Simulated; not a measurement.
H4Si2, SMILES `[SiH][SiH3]` (charge 0, multiplicity 1).

Cartesian coordinates (Å):
SMILES: [SiH][SiH3]
```xyz
6

Si     1.6720    -0.5845     0.6635
Si    -0.5808     0.0131     0.1027
H      2.1302     0.1374    -0.5983
H     -0.7069     1.4855    -0.0749
H     -0.9211    -0.6371    -1.1943
H     -1.5933    -0.4143     1.1013
```
Charge 0, spin multiplicity 1.

The restricted HF start is unstable towards unrestricted orbitals.

**Question.** Give the natural occupations of the active orbitals, the CASSCF energy and the corrected energy for frozen-core fic-MRCISD+Q@CASSCF(12e,12o)/cc-pVTZ // B3LYP-D3(BJ)/def2-TZVP run with an electronic-structure code.

**Answer.** 
```
Item                                                                                     Result
-----------------------  ----------------------------------------------------------------------
natural occupations      1.99, 1.98, 1.98, 1.98, 1.97, 1.90, 0.09, 0.03, 0.03, 0.02, 0.02, 0.02
CASSCF energy                                                                      -580.2331 Ha
corrected energy                                                                   -580.4283 Ha
weight of the reference                                                                   0.914
```
